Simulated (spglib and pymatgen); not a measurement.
LaFe₂AsN structure problem

Data:

```cif
data_As2Fe4La2N2
_chemical_formula_sum 'La2 Fe4 As2 N2'
_space_group_name_H-M_alt 'P 1'
_space_group_IT_number 1
_cell_length_a 5.86270
_cell_length_b 5.86270
_cell_length_c 7.11288
_cell_angle_alpha 90.000
_cell_angle_beta 90.000
_cell_angle_gamma 142.293
loop_
_space_group_symop_operation_xyz
  'x, y, z'
loop_
_atom_site_label
_atom_site_type_symbol
_atom_site_fract_x
_atom_site_fract_y
_atom_site_fract_z
_atom_site_occupancy
La1 La 0.54044 0.45956 0.25000 1
La2 La 0.45956 0.54044 0.75000 1
Fe1 Fe 0.83117 0.16883 0.44451 1
Fe2 Fe 0.16883 0.83117 0.55549 1
Fe3 Fe 0.16883 0.83117 0.94451 1
Fe4 Fe 0.83117 0.16883 0.05549 1
As1 As 0.26738 0.73262 0.25000 1
As2 As 0.73262 0.26738 0.75000 1
N1 N 0.00000 0.00000 0.50000 1
N2 N 0.00000 0.00000 0.00000 1
```

Problem. Reduce this cell to its standard setting and name the space group.

Solution. Orthorhombic, point group mmm, Pearson symbol oS20; the primitive cell holds 10 atoms. Sites, in one of the equivalent choices of origin:

Space group Cmcm (No. 63); a = 3.789 Å, b = 11.096 Å, c = 7.113 Å, α = 90.00°, β = 90.00°, γ = 90.00°

```
atom  site  symmetry       x       y       z
----  ----  --------  ------  ------  ------
La      4c       m2m  0.0000  0.5404  0.2500
Fe      8f       m..  0.0000  0.1688  0.5555
As      4c       m2m  0.0000  0.2674  0.2500
N       4a     2/m..  0.0000  0.0000  0.0000
```

Structure: Materials Project mp-1078491, relaxed with DFT. (spglib and pymatgen; tolerance 0.01 Å.)
